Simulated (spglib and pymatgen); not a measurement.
An unreduced description of a crystal follows.

```
K2TiF6
1.0
    4.11781    -0.56144     1.94885
   -1.58533    -5.12849     1.87224
   -1.63777     1.08822    -7.03726
F K Ti
6 2 1
Direct
  0.19164   0.71570   0.27957
  0.19164   0.24044   0.27957
  0.48862   0.39886   0.12115
  0.96388   0.87412   0.59641
  0.96388   0.39886   0.59641
  0.66690   0.71570   0.75483
  0.54663   0.89061   0.10466
  0.60888   0.22395   0.77132
  0.57776   0.55728   0.43799
```

Question: Reduce this cell to its standard setting and name the space group.

Answer: Trigonal, point group -3m, Pearson symbol hP9; the primitive cell holds 9 atoms. Sites, in one of the equivalent choices of origin:

Space group P-3m1 (No. 164); a = b = 5.685 Å, c = 4.590 Å, α = β = 90.00°, γ = 120.00°

```json
[
 {"atom": "K", "site": "2d", "symmetry": "3m.", "x": "0.6667", "y": "0.3333", "z": "0.3022"},
 {"atom": "Ti", "site": "1a", "symmetry": "-3m.", "x": "0.0000", "y": "0.0000", "z": "0.0000"},
 {"atom": "F", "site": "6i", "symmetry": ".m.", "x": "0.1584", "y": "0.3168", "z": "0.2277"}
]
```

The structure is the DFT-relaxed one (GGA, GGA+U or r2SCAN) of Materials Project entry mp-3970. Analysis: spglib and pymatgen, 0.01 Å.
